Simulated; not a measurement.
Space group P6₂22 (No. 180); a = 2.592 Å, b = 2.592 Å, c = 2.783 Å, α = 90.00°, β = 90.00°, γ = 120.00°

```json
[
 {"atom": "C", "site": "3c", "symmetry": "222", "x": "0.5000", "y": "0.0000", "z": "0.0000"}
]
```

List all atoms of the conventional cell.

3 atoms, in fractional coordinates:

```
atom       x       y       z
----  ------  ------  ------
C     0.0000  0.5000  0.6667
C     0.5000  0.0000  0.0000
C     0.5000  0.5000  0.3333
```

Cell and atoms are relaxed ones (PBEsol, not spin-polarised, no dispersion term). The cell is a decorated prototype, which may or may not be a known phase. (spglib and pymatgen; tolerance 0.01 Å.)
